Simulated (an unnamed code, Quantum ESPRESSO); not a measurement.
**Mode couplings of HfCd in the Bh ordering in a second program**

What λ does ph.x give for HfCd in the Bh ordering, and how does it hang on the broadening? The first relaxation steps of the session are not shown, so no cell shown is the starting entry, unless a step says so.

Method: DFT PBE, scalar-relativistic, plane waves, PAW, in the first sound run; inputs show where later runs differ, in the unnamed code and Quantum ESPRESSO 7.5.

The structure was built from a prototype and need not be the compound's stable phase.

### 1. The cell after earlier relaxation steps

It takes space group P-6m2 (No. 187, hexagonal). The conventional cell has a = 3.060 Å, b = 3.060 Å, c = 5.331 Å, α = 90.00°, β = 90.00°, γ = 120.00°. Nearest to Cd lie 6 Cd at 3.06 Å and 6 Hf at 3.20 Å. Nearest to Hf lie 6 Hf at 3.06 Å and 6 Cd at 3.20 Å. Farther neighbours are not listed.

Coordinates:

```cif
data_structure
_symmetry_space_group_name_H-M 'P-6m2'
_symmetry_Int_Tables_number 187
_cell_length_a 3.0599
_cell_length_b 3.0599
_cell_length_c 5.3314
_cell_angle_alpha 90.000
_cell_angle_beta 90.000
_cell_angle_gamma 120.000
_cell_volume 43.23
loop_
_atom_site_label
_atom_site_type_symbol
_atom_site_symmetry_multiplicity
_atom_site_Wyckoff_symbol
_atom_site_fract_x
_atom_site_fract_y
_atom_site_fract_z
_atom_site_occupancy
Cd1 Cd 1 c 0.33333 0.66667 0.00000 1
Hf1 Hf 1 f 0.66667 0.33333 0.50000 1
```

### 2. Tight relaxation

Phonons are second derivatives about the minimum, so the remaining forces must be small: the thresholds are tightened. Earlier relaxation steps are not shown.

input.yaml reads:

```yaml
crystal:
  lattice:
    - [3.0599410369, 0.0, 0.0]
    - [-1.5299705184, 2.649986672, 0.0]
    - [0.0, 0.0, 5.3314341002]
  atoms:
    - { symbol: Cd, position: [0.3333333333, 0.6666666667, 0.25] }
    - { symbol: Hf, position: [0.6666666667, 0.3333333333, 0.75] }
kpoints:
  mp_grid: { grid: [12, 12, 6] }
hamiltonian:
  xc: pbe
scf:
  occupations: { method: methfessel_paxton, width: 0.2 }
output:
  forces: true
  stress: true
  eigenvalues: true
relax:
  adjacent_minimum: "off"
  f_tol: 0.001
  max_steps: 60
  cell: { stress_tol: 0.01 }
```

Launch:

```sh
$ dft run input.yaml --threads 4 --pin off --max-ram 8192MiB --backend cpu --events-out ev --progress --plain --runs-dir out
```

Numbers of over 12 decimals in the logs are rounded to 6 here.

Output:

```text
[the first part of the log is left out]
  E_hartree    = 3796.996818
  E_xc         = -477.633492
  E_vxc        = -489.002280  (∫ρ·V_xc dr)
  E_paw        = -11008.281030  (= ΣΔE_a)
  E_vpaw       = 886.683549  (= ΣTr[D̂ρ^β])
  E_aug_tail   = 0.000012  (compensation charges beyond the density's cutoff)
  E_ewald      = -7938.109598
  E_smearing   = 0.001429  (= −TS)
  E_closure    = -0.000000  (closes the sum)
  Σ components = -23975.656611   (vs F -23975.656611, Δ=0.00e0)
--- Forces (eV/Å), atoms counted from 1 ---
  atom   1  Cd     0.00000000     0.00000000     0.00000000
  atom   2  Hf     0.00000000    -0.00000000     0.00000000
  max |Σ_I F_I| component: 4.63e-17 eV/Å
--- Stress (GPa, compression-positive) ---
        0.000071       0.000000       0.000000
        0.000000       0.000071       0.000000
        0.000000       0.000000      -0.000221
  P = ⅓ Tr σ = -0.0000 GPa (-0.000 kbar)
--- Band table (eV; the first three rows and the last of 76) ---
  k-point 0: bands = ["-85.2131", "-46.2574", "-46.2574", "-46.2130", "-44.4042", "-13.2099", "-12.6054", "-12.6054", "5.6161", "5.6206", "5.6437", "5.6437", "5.6615", "5.6615", "5.7355", "8.2997", "8.6891", "8.6891", "9.2382", "9.2382", "9.3811", "14.2726", "16.1078", "19.2252", "19.2252", "22.0688", "22.1298", "22.1298"]
  k-point 1: bands = ["-85.2131", "-46.2574", "-46.2574", "-46.2130", "-44.4042", "-13.2108", "-12.6054", "-12.6054", "5.6156", "5.6207", "5.6439", "5.6439", "5.6616", "5.6616", "5.7355", "8.3036", "8.6879", "8.6879", "9.2383", "9.2383", "9.5850", "13.6218", "16.3321", "19.2398", "19.2398", "22.1198", "22.1198", "22.6197"]
  k-point 2: bands = ["-85.2131", "-46.2574", "-46.2574", "-46.2131", "-44.4040", "-13.2128", "-12.6054", "-12.6054", "5.6148", "5.6210", "5.6443", "5.6443", "5.6616", "5.6616", "5.7355", "8.3113", "8.6854", "8.6854", "9.2384", "9.2384", "10.1733", "12.4156", "16.5463", "19.2699", "19.2699", "22.0981", "22.0981", "23.8493"]
  k-point 75: bands = ["-85.2101", "-46.2836", "-46.2835", "-46.2086", "-44.3327", "-13.1945", "-13.1936", "-13.0663", "5.6279", "5.6309", "5.6430", "5.6510", "5.6541", "5.6571", "5.7073", "8.6765", "8.7539", "8.8466", "8.8727", "9.0562", "16.2314", "16.6198", "17.0923", "17.6662", "19.0318", "19.6685", "22.3661", "22.9647"]
--- Relaxed structure (4 steps of the walk, 4 accepted, 1 SCFs on fresh bases) ---
  F+E_penalty+E_count = -23975.65661143 eV   max|allowed force component| = 2.313e-17 eV/Å   (the final SCF, on the basis selected at the relaxed cell)
  cell:  # Å, volume = 43.2129 Å³
    - [3.058745, -2.8856340756108774e-11, 0.0]
    - [-1.529373, 2.648951, 0.0]
    - [0.0, 0.0, 5.333296]
  atoms:
    - { symbol: Cd, position: [0.333333, 0.666667, 0.25] }
    - { symbol: Hf, position: [0.666667, 0.333333, 0.750000] }
```

Elapsed: 11 s, on 4 threads of Arm Neoverse V2, shared host; peak memory 0.46 GiB; 40 s of CPU time.

Little changed from the start: no atom moved by 0.005 Å and no cell edge by 0.1 %.

This step gave:

| Item | Value |
| --- | --- |
| pressure | -2.64e-5 GPa |
| volume per atom | 21.61 Å³ |
| metallic on mesh | yes |
| gap on the k-mesh | 0 eV |

The largest force is now zero by symmetry and the largest stress component 2.2e-4 GPa.

### 3. Ground state with pw.x

ph.x needs a tightly converged ground state on the same k mesh; the cell is that of the step before.

This step: DFT PBE, scalar-relativistic, plane waves, GBRV ultrasoft pseudopotentials (Quantum ESPRESSO 7.5).

pw.in reads:

```
&CONTROL
  calculation = 'scf'
  prefix      = 'x'
  outdir      = './tmp'
  pseudo_dir  = './pseudo'
  tprnfor     = .true.
  tstress     = .true.
/
&SYSTEM
  ibrav       = 4
  celldm(1)   = 5.78019125
  celldm(3)   = 1.74362199
  nat         = 2
  ntyp        = 2
  ecutwfc     = 45.0
  ecutrho     = 360.0
  occupations = 'smearing'
  smearing    = 'fd'
  degauss     = 0.00734986
  nbnd        = 22
/
&ELECTRONS
  conv_thr    = 1.0d-11
  mixing_beta = 0.5
/
ATOMIC_SPECIES
 Cd    112.4140  Cd.upf
 Hf    178.4900  Hf.upf
ATOMIC_POSITIONS crystal
 Cd     0.333333333   0.666666667   0.250000000
 Hf     0.666666667   0.333333333   0.750000000
K_POINTS automatic
 8 8 4 0 0 0
```

Launch:

```sh
$ OMP_NUM_THREADS=1 mpirun -n 4 pw.x -nk 4 -in pw.in > pw.x.log
```

Output:

```text
Program PWSCF v.7.5

     This program is part of the open-source Quantum ESPRESSO suite
     for quantum simulation of materials; please cite
         "P. Giannozzi et al., J. Phys.:Condens. Matter 21 395502 (2009);
         "P. Giannozzi et al., J. Phys.:Condens. Matter 29 465901 (2017);
         "P. Giannozzi et al., J. Chem. Phys. 152 154105 (2020);
     in publications or presentations arising from this work. More details at

     G-vector sticks info
     --------------------
     sticks:   dense  smooth     PW     G-vecs:    dense   smooth      PW
     Sum         835     421    121                33667    11899    2027

     Using Slab Decomposition

     bravais-lattice index     =            4
     lattice parameter (alat)  =       5.7802  a.u.
     unit-cell volume          =     291.6148 (a.u.)^3
     number of atoms/cell      =            2
     number of atomic types    =            2
     number of electrons       =        24.00
     number of Kohn-Sham states=           22
     kinetic-energy cutoff     =      45.0000  Ry
     charge density cutoff     =     360.0000  Ry
     scf convergence threshold =      1.0E-11
     mixing beta               =       0.5000
     number of iterations used =            8  plain     mixing
     Exchange-correlation= SLA  PW   PBE  PBE
                           (   1   4   3   4   0   0   0)

     celldm(1)=   5.780191  celldm(2)=   0.000000  celldm(3)=   1.743622
     celldm(4)=   0.000000  celldm(5)=   0.000000  celldm(6)=   0.000000

     crystal axes: (cart. coord. in units of alat)
               a(1) = (   1.000000   0.000000   0.000000 )
               a(2) = (  -0.500000   0.866025   0.000000 )
               a(3) = (   0.000000   0.000000   1.743622 )

     reciprocal axes: (cart. coord. in units 2 pi/alat)
               b(1) = (  1.000000  0.577350 -0.000000 )
               b(2) = (  0.000000  1.154701  0.000000 )
               b(3) = (  0.000000 -0.000000  0.573519 )

     PseudoPot. # 1 for Cd read from file:
     ./pseudo/Cd.upf
     Pseudo is Ultrasoft + core correction, Zval = 12.0
     Using radial grid of  889 points,  6 beta functions with:
                l(1) =   0
                l(2) =   0
                l(3) =   1
                l(4) =   1
                l(5) =   2
                l(6) =   2
     Q(r) pseudized with  6 coefficients,  rinner =    1.000   1.000   1.000
                                                       1.000   1.000

     PseudoPot. # 2 for Hf read from file:
     ./pseudo/Hf.upf
     Pseudo is Ultrasoft + core correction, Zval = 12.0
     Using radial grid of  921 points,  8 beta functions with:
                l(1) =   0
                l(2) =   0
                l(3) =   0
                l(4) =   1
                l(5) =   1
                l(6) =   2
                l(7) =   2
                l(8) =   3
     Q(r) pseudized with  6 coefficients,  rinner =    1.200   1.200   1.200
                                                       1.200   1.200   1.200
                                                       1.200

     atomic species   valence    mass     pseudopotential
     Cd               12.00   112.41400     Cd( 1.00)
     Hf               12.00   178.49000     Hf( 1.00)

     12 Sym. Ops. (no inversion) found ( 6 have fractional translation)

   Cartesian axes

     site n.     atom                  positions (alat units)
         1        Cd     tau(   1) = (  -0.0000000   0.5773503   0.4359055  )
         2        Hf     tau(   2) = (   0.5000000   0.2886751   1.3077165  )

     number of k points=    30  Fermi-Dirac smearing, width (Ry)=  0.0073
                       cart. coord. in units 2pi/alat
        k(    1) = (   0.0000000   0.0000000   0.0000000), wk =   0.0078125
        k(    2) = (   0.0000000   0.0000000   0.1433797), wk =   0.0156250
        k(    3) = (   0.0000000   0.0000000  -0.2867594), wk =   0.0078125
        k(    4) = (   0.0000000   0.1443376   0.0000000), wk =   0.0468750
        k(    5) = (   0.0000000   0.1443376   0.1433797), wk =   0.0937500
        k(    6) = (   0.0000000   0.1443376  -0.2867594), wk =   0.0468750
        k(    7) = (   0.0000000   0.2886751   0.0000000), wk =   0.0468750
        k(    8) = (   0.0000000   0.2886751   0.1433797), wk =   0.0937500
        k(    9) = (   0.0000000   0.2886751  -0.2867594), wk =   0.0468750
        k(   10) = (   0.0000000   0.4330127   0.0000000), wk =   0.0468750
        k(   11) = (   0.0000000   0.4330127   0.1433797), wk =   0.0937500
        k(   12) = (   0.0000000   0.4330127  -0.2867594), wk =   0.0468750
        k(   13) = (   0.0000000  -0.5773503   0.0000000), wk =   0.0234375
        k(   14) = (   0.0000000  -0.5773503   0.1433797), wk =   0.0468750
        k(   15) = (   0.0000000  -0.5773503  -0.2867594), wk =   0.0234375
        k(   16) = (   0.1250000   0.2165064   0.0000000), wk =   0.0468750
[...]
k(   23) = (   0.1250000   0.5051815   0.1433797), wk =   0.1875000
        k(   24) = (   0.1250000   0.5051815  -0.2867594), wk =   0.0937500
        k(   25) = (   0.2500000   0.4330127   0.0000000), wk =   0.0468750
        k(   26) = (   0.2500000   0.4330127   0.1433797), wk =   0.0937500
        k(   27) = (   0.2500000   0.4330127  -0.2867594), wk =   0.0468750
        k(   28) = (   0.2500000   0.5773503   0.0000000), wk =   0.0468750
        k(   29) = (   0.2500000   0.5773503   0.1433797), wk =   0.0937500
        k(   30) = (   0.2500000   0.5773503  -0.2867594), wk =   0.0468750

     Dense  grid:    33667 G-vectors     FFT dimensions: (  36,  36,  64)

     Smooth grid:    11899 G-vectors     FFT dimensions: (  25,  25,  48)

     Initial potential from superposition of free atoms

     starting charge      21.5000, renormalised to      24.0000

     negative rho (up, down):  1.439E-01 0.000E+00
     Starting wfcs are   22 randomized atomic wfcs

     Self-consistent Calculation

     iteration #  1     ecut=    45.00 Ry     beta= 0.50
     Davidson diagonalization with overlap
     ethr =  1.00E-02,  avg # of iterations =  5.1

     negative rho (up, down):  1.280E-01 0.000E+00

     total energy              =    -267.62347671 Ry
     estimated scf accuracy    <      11.51338220 Ry

     iteration #  2     ecut=    45.00 Ry     beta= 0.50
     Davidson diagonalization with overlap
     ethr =  1.00E-02,  avg # of iterations =  3.2

     negative rho (up, down):  1.309E-01 0.000E+00

     total energy              =    -272.53532275 Ry
     estimated scf accuracy    <      12.54481890 Ry

[...]
iteration #  9     ecut=    45.00 Ry     beta= 0.50
     Davidson diagonalization with overlap
     ethr =  1.94E-08,  avg # of iterations =  2.0

     negative rho (up, down):  1.338E-01 0.000E+00

     total energy              =    -273.67960734 Ry
     estimated scf accuracy    <       0.00000005 Ry

     iteration # 10     ecut=    45.00 Ry     beta= 0.50
     Davidson diagonalization with overlap
     ethr =  1.92E-10,  avg # of iterations =  4.3

     negative rho (up, down):  1.338E-01 0.000E+00

     total energy              =    -273.67960737 Ry
     estimated scf accuracy    <          6.4E-09 Ry

     iteration # 11     ecut=    45.00 Ry     beta= 0.50
     Davidson diagonalization with overlap
     ethr =  2.68E-11,  avg # of iterations =  1.5

     negative rho (up, down):  1.338E-01 0.000E+00

     total energy              =    -273.67960737 Ry
     estimated scf accuracy    <          4.9E-11 Ry

     iteration # 12     ecut=    45.00 Ry     beta= 0.50
     Davidson diagonalization with overlap
     ethr =  2.06E-13,  avg # of iterations =  4.5

     negative rho (up, down):  1.338E-01 0.000E+00

     End of self-consistent calculation

          k = 0.0000 0.0000 0.0000 (  1485 PWs)   bands (ev):

   -48.5538 -17.3549 -16.7474 -16.7474   4.1597   4.5502   4.5502   5.0995
     5.0995   5.2080  10.1138  11.9273  15.0797  15.0797  17.9392  17.9913
    17.9913  25.4076  26.0795  28.1148  28.3710  28.3710

          k = 0.0000 0.0000 0.1434 (  1486 PWs)   bands (ev):

   -48.5538 -17.3567 -16.7474 -16.7474   4.1667   4.5482   4.5482   5.0999
     5.0999   5.6618   8.8643  12.2973  15.1098  15.1098  17.9704  17.9704
    19.0706  25.0682  25.5560  28.0234  28.0234  28.3081

          k = 0.0000 0.0000-0.2868 (  1510 PWs)   bands (ev):

   -48.5538 -17.3584 -16.7475 -16.7475   4.1736   4.5462   4.5462   5.1003
     5.1003   6.6951   7.3015  12.4494  15.1409  15.1409  17.9471  17.9471
    20.4664  24.5318  25.3213  27.3219  27.7514  27.7514

          k = 0.0000 0.1443 0.0000 (  1493 PWs)   bands (ev):

   -48.5446 -17.3365 -16.8772 -16.7768   4.2685   4.5089   4.6694   4.9784
     5.0759   5.6093  10.5982  11.9956  14.5145  15.5791  17.8148  17.8798
    17.9581  24.8507  26.6194  26.6434  26.8413  28.4207

          k = 0.0000 0.1443 0.1434 (  1485 PWs)   bands (ev):

   -48.5446 -17.3380 -16.8771 -16.7768   4.2765   4.5122   4.6675   4.9494
     5.0780   6.0586   9.2934  12.5857  14.5435  15.6108  17.0964  17.7546
    19.7444  24.9035  25.7319  26.7324  26.9025  28.0270

          k = 0.0000 0.1443-0.2868 (  1476 PWs)   bands (ev):

   -48.5446 -17.3394 -16.8770 -16.7768   4.2840   4.5145   4.6656   4.9343
     5.0800   6.9282   7.9064  12.8406  14.5756  15.6449  16.8581  17.6917
    21.5646  24.2766  25.2285  26.4939  27.1614  27.2538

          k = 0.0000 0.2887 0.0000 (  1499 PWs)   bands (ev):

   -48.5222 -17.2915 -17.1802 -16.8469   4.2139   4.6620   4.7095   4.9702
     5.0193   6.8180  11.6476  12.0304  13.8412  16.9916  17.4259  17.8432
    17.9620  21.1414  24.4479  25.7836  27.4458  28.8037

          k = 0.0000 0.2887 0.1434 (  1482 PWs)   bands (ev):

   -48.5222 -17.2923 -17.1800 -16.8469   4.2179   4.6421   4.7030   4.9686
     5.0255   7.1873  10.3454  12.9012  13.9793  16.2460  17.0081  17.2975
    19.5937  22.2946  24.8815  25.0780  27.0889  28.1693

          k = 0.0000 0.2887-0.2868 (  1484 PWs)   bands (ev):

[...]
20.9904  23.2352  23.9831  25.9887  26.4205  26.8389

          k = 0.0000 0.4330 0.0000 (  1496 PWs)   bands (ev):

[...]
18.9810  19.4077  22.8038  24.5948  26.0309  27.0091

          k = 0.0000 0.4330 0.1434 (  1478 PWs)   bands (ev):

[...]
19.0427  21.7907  23.5605  23.6010  25.5491  27.2801

          k = 0.0000 0.4330-0.2868 (  1488 PWs)   bands (ev):

[...]
19.0832  22.0356  24.2097  24.8186  25.3011  26.6418

          k = 0.0000-0.5774 0.0000 (  1484 PWs)   bands (ev):

[...]
19.3730  20.3724  21.9248  23.4848  24.3415  26.0067

          k = 0.0000-0.5774 0.1434 (  1492 PWs)   bands (ev):

[...]
20.3751  21.6349  22.8616  23.5725  23.9901  26.0135

          k = 0.0000-0.5774-0.2868 (  1484 PWs)   bands (ev):

[...]
20.3771  22.5127  23.4980  24.0398  24.3648  26.0537

          k = 0.1250 0.2165 0.0000 (  1478 PWs)   bands (ev):

[...]
18.0778  22.8062  23.2864  26.7818  28.1899  28.8972

          k = 0.1250 0.2165 0.1434 (  1482 PWs)   bands (ev):

[...]
k = 0.1250 0.2165-0.2868 (  1488 PWs)   bands (ev):

[...]
k = 0.1250 0.3608 0.0000 (  1486 PWs)   bands (ev):

[...]
k = 0.1250 0.3608 0.1434 (  1485 PWs)   bands (ev):

[...]
k = 0.1250 0.3608-0.2868 (  1486 PWs)   bands (ev):

[...]
k = 0.1250 0.5052 0.0000 (  1489 PWs)   bands (ev):

[...]
k = 0.1250 0.5052 0.1434 (  1493 PWs)   bands (ev):

[...]
k = 0.1250 0.5052-0.2868 (  1494 PWs)   bands (ev):

[...]
k = 0.2500 0.4330 0.0000 (  1478 PWs)   bands (ev):

[...]
k = 0.2500 0.4330 0.1434 (  1491 PWs)   bands (ev):

[...]
19.0298  21.2369  22.5905  23.3119  24.7885  26.6169

          k = 0.2500 0.4330-0.2868 (  1492 PWs)   bands (ev):

   -48.4903 -17.4313 -17.2274 -17.1122   4.4199   4.4460   4.7460   4.7999
     5.1080  10.2547  12.1509  12.9406  14.0753  14.7556  15.3130  19.2137
    19.7914  20.0329  22.0681  23.3839  25.4115  26.3989

          k = 0.2500 0.5774 0.0000 (  1480 PWs)   bands (ev):

   -48.4837 -17.4377 -17.2135 -17.2130   4.4517   4.4989   4.7067   4.9269
     4.9606  11.7770  12.5136  12.6313  13.2963  14.4347  16.4999  17.0290
    19.6479  21.1621  22.1755  23.9040  24.3437  25.7979

          k = 0.2500 0.5774 0.1434 (  1498 PWs)   bands (ev):

   -48.4837 -17.4375 -17.2137 -17.2130   4.4503   4.4944   4.6994   4.9382
     4.9453  11.8660  12.0506  13.0805  13.5577  14.0865  17.0072  17.5414
    18.2927  20.7847  21.9717  23.6528  25.1928  26.1077

          k = 0.2500 0.5774-0.2868 (  1500 PWs)   bands (ev):

   -48.4837 -17.4373 -17.2138 -17.2129   4.4613   4.4696   4.7045   4.9290
     4.9468  11.5903  12.4663  12.7695  13.6978  14.9707  15.4944  17.9956
    19.5794  20.3020  20.7198  22.5723  26.6592  27.1870

     the Fermi energy is    13.3275 ev

!    total energy              =    -273.67960737 Ry
     estimated scf accuracy    <          1.4E-12 Ry
     smearing contrib. (-TS)   =      -0.00305683 Ry
     internal energy E=F+TS    =    -273.67655054 Ry

     The total energy is F=E-TS. E is the sum of the following terms:
     one-electron contribution =     -34.98782339 Ry
     hartree contribution      =      34.35005874 Ry
     xc contribution           =    -115.10124240 Ry
     ewald contribution        =    -157.93754350 Ry

     convergence has been achieved in  12 iterations

     negative rho (up, down):  1.338E-01 0.000E+00

     Forces acting on atoms (cartesian axes, Ry/au):

     atom    1 type  1   force =    -0.00000000   -0.00000000    0.00000000
     atom    2 type  2   force =     0.00000000    0.00000000    0.00000000

     Total force =     0.000000     Total SCF correction =     0.000000

     Computing stress (Cartesian axis) and pressure

     negative rho (up, down):  1.338E-01 0.000E+00
          total   stress  (Ry/bohr**3)                   (kbar)     P=        1.56
   0.00001673  -0.00000000   0.00000000            2.46       -0.00        0.00
   0.00000000   0.00001673   0.00000000            0.00        2.46        0.00
   0.00000000   0.00000000  -0.00000169            0.00        0.00       -0.25

     Writing all to output data dir ./tmp/x.save/ :
     XML data file, charge density, pseudopotentials, collected wavefunctions

   JOB DONE.
```

Numbers from this step:

| Quantity | Value |
| --- | --- |
| pressure | 0.1557 GPa |

With these potentials, mesh and smearing the cell is at 0.16 GPa.

(Part 1 of 6 ends here.)

[Logs are printed without paths, hosts, clocks, repeated set-up lines and the standing remarks that a program may print on its own settings, such as how far it seeks lower states.]

[Hosts, paths, dates, database ids (printed as entryN), source tags and the programs' standing remarks are cut or masked in the printed files.]
